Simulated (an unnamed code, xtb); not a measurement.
PBE against B3LYP (VWN5) for [B(Me)3]+, multiplicity 2. Each level is taken at its own relaxed geometries (xtb for GFN2-xTB; the unnamed code for the rest; where no basis is named, def2-TZVP; DFT functionals carry a dispersion term only where D3 is named).

The structure compared is the lowest at B3LYP (VWN5) among those that both levels reach and that pass the checks made (modes over 15 cm⁻¹, clear bonding, no singlet with degenerate open orbitals and, where defined, T1 under 0.022 for singlets or 0.03 for open shells and <S²> within 0.1 of the pure value). Its geometry at PBE:

```xyz
13

B      0.1298     0.0100    -0.0215
C      1.6072    -0.0692    -0.3546
H      1.8013    -1.0445    -0.8447
H      2.2618    -0.0335     0.5314
H      1.9416     0.7048    -1.0645
C     -0.6468    -0.4717     1.3225
H     -0.1662     0.2136     2.0485
H     -0.2627    -1.5110     1.3661
H     -1.7334    -0.4505     1.4263
C     -1.0989     0.5657    -0.9286
H     -2.1455     0.4972    -0.6257
H     -0.9086    -0.0339    -1.8417
H     -0.7796     1.6233    -1.0134
```
Charge +1, spin multiplicity 2.

| quantity | GFN2-xTB | PBE | B3LYP (VWN5) |
|---|---|---|---|
| shortest C–B bond (Å) | 1.527 | 1.517 | (withheld) |
| longest C–B bond (Å) | 1.592 | 1.625 | (withheld) |
| mean C–H bond (Å) | 1.091 | 1.103 | (withheld) |
| highest mode (cm⁻¹) | 3068 | 3130 | (withheld) |
| harmonic zero-point energy (kcal/mol) | 67.57 | 66.58 | (withheld) |

Problem. Estimate the withheld B3LYP (VWN5) values from the levels shown.

Solution. 
- shortest C–B bond (Å), B3LYP (VWN5): 1.514
- longest C–B bond (Å), B3LYP (VWN5): 1.633
- mean C–H bond (Å), B3LYP (VWN5): 1.095
- highest mode (cm⁻¹), B3LYP (VWN5): 3200
- harmonic zero-point energy (kcal/mol), B3LYP (VWN5): 68.19

PBE − B3LYP (VWN5): shortest C–B bond (Å) +0.002; longest C–B bond (Å) -0.007; mean C–H bond (Å) +0.009; highest mode (cm⁻¹) -69; harmonic zero-point energy (kcal/mol) -1.61.

The ab initio and DFT runs are unrestricted. Only some starts were tried; other isomers or loose complexes may lie lower. Modes are matched by rank, not by symmetry. 

B3LYP (VWN5) is itself an approximate functional, so these are differences between two approximations. Differences are taken before rounding.
Like structures have the same bonds, angles within 12° and torsions within 30°; open shells and d-metal species must also agree within 0.045 Å and 12 % in the top mode, and such a diatomic may not be both longer by over 0.015 Å and stiffer by over 3 % at one level, to screen out the grossest mismatches of electronic state.
GFN2-xTB: This xTB method has no spin polarisation; the multiplicity only sets the occupations.
Bonds are judged by distance (1.2 times the sum of covalent radii, 1.32 for bridging hydrogen, 1.5 where pieces are held stiffly; atoms across a flat four-ring of two O, N, S or halogen bridges, and doubly bridged s-block atoms, are not joined).
